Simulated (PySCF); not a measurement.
Gas-phase reaction: 2 AlH + AlClF2 + 4 F = AlH2Cl + Al2F6

Method: PySCF energies (xtb for GFN2) plus ideal-gas RRHO corrections (1 bar). S°(298 K) at PBE0/def2-TZVP differs from the NASA 1993 table for Al2F6 (+7 J/mol/K); whether the harmonic model or the table's entry is off was not settled. † marks an energy on the PBE0/def2-TZVP geometry and frequencies; other levels use their own. CCSD(T) freezes the core. Open shells (unrestricted): F (multiplicity 2, electronic degeneracy 6); the rest are closed-shell singlets. GFN2 has no spin-polarisation term. Spin-orbit splitting is ignored; it lowers the true energy and changes the entropy of F. B3LYP is the form with VWN-RPA correlation. AlH2Cl: computed as isolated molecules; such fragments, hydroxides, amides, oligomers or adducts are transient or little studied in the gas. CCSD(T) isn't extrapolated to the basis-set limit. The harmonic model lacks anharmonicity and excited electronic states, which grow with temperature; levels with a mode under 35 cm⁻¹ are left out. Soft modes under 120 cm⁻¹ make the harmonic entropy rough for Al2F6.

```
level              ΔE electronic, kJ  ΔH°(298 K), kJ  ΔS°(298 K), J/K  ΔG°(800 K), kJ
-----------------  -----------------  --------------  ---------------  --------------
B3LYP/def2-TZVP†               -2490           -2460             -669           -1924
BLYP/def2-TZVP†                -2492           -2462             -669           -1926
CCSD(T)/def2-SVP†              -2451           -2422             -669           -1885
GFN2-xTB                       -2657           -2630             -653           -2107
M06-2X/def2-TZVP†              -2565           -2536             -669           -1999
PBE0/def2-SVP†                 -2518           -2489             -669           -1952
PBE0/def2-TZVP                 -2495           -2466             -669           -1929
r2SCAN/def2-TZVP†              -2594           -2565             -669           -2028
```
ΔH° is lowest at GFN2-xTB and highest at CCSD(T)/def2-SVP†. No reference value is set beside these.
